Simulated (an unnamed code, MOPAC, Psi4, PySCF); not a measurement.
Process, species as SMILES: CC(C)=O + 2 C (CH4) → C=O (CH2O) [formaldehyde] + 2 CC (C2H6) [ethane]

Quantity: bond separation energy (enthalpy at 298 K), in kcal/mol. Conventions: no spin-orbit coupling; LANL2DZ all-electron up to Ne; no dispersion term unless named; frozen cores in correlated levels; non-relativistic; 6-31G* and kin with 6d, 5d where marked. CBS marks a two-point X^-3 extrapolation of the correlation energy; Hartree-Fock from the larger set. The bracket is a focal-point correction in the basis named. First-principles rows: single points at B3LYP-D3(BJ) geometries (unnamed code), with unscaled harmonic terms from B3LYP/6-31G* (unnamed code) at its own minima. Semi-empirical rows: MOPAC heats of formation at their own minima for 298 K.

Measured values: Active Thermochemical Tables 1.112 (ions: stationary electron), as tabulated in the package chemicals; they hold spin-orbit and core effects, anharmonicity. 

Value to compare with, the measured value: 21.1 kcal/mol.

```csv
level,program,bond separation energy (enthalpy at 298 K) (kcal/mol),error
AM1,MOPAC,0.4,-20.7
HF/STO-3G,unnamed code,15.0,-6.1
HF/3-21G,unnamed code,21.1,0.0
PBE/STO-3G,unnamed code,16.9,-4.2
B3LYP/LANL2DZ,unnamed code,24.5,3.4
B3LYP/6-31G*,unnamed code,20.4,-0.7
B3LYP/6-31+G*,unnamed code,20.6,-0.5
B3LYP/6-31G**,unnamed code,20.7,-0.4
M06-2X/6-31G* (5d),PySCF,20.8,-0.3
wB97X-D/6-31G*,Psi4,20.6,-0.5
PBE0/def2-TZVPD,unnamed code,21.1,0.0
wB97M-V/def2-TZVPD,unnamed code,21.2,0.1
"RI-MP2/CBS(cc-pVTZ,cc-pVQZ)+[CCSD(T)-MP2]/cc-pVTZ",unnamed code,20.5,-0.6
```

Among the 10 habitual levels, AM1 lies farthest from the measured value (-20.7 kcal/mol); 1 of 10 lie above it, and their mean absolute error is 3.7 kcal/mol, the median 0.6. One case shows no general order.

The levels are drawn from those run, B3LYP/6-31G* more often than the rest, none by its result; left out are runs that failed, that the program found above a lower state of the same kind, or whose <S^2> lies over 0.5 above the pure value.
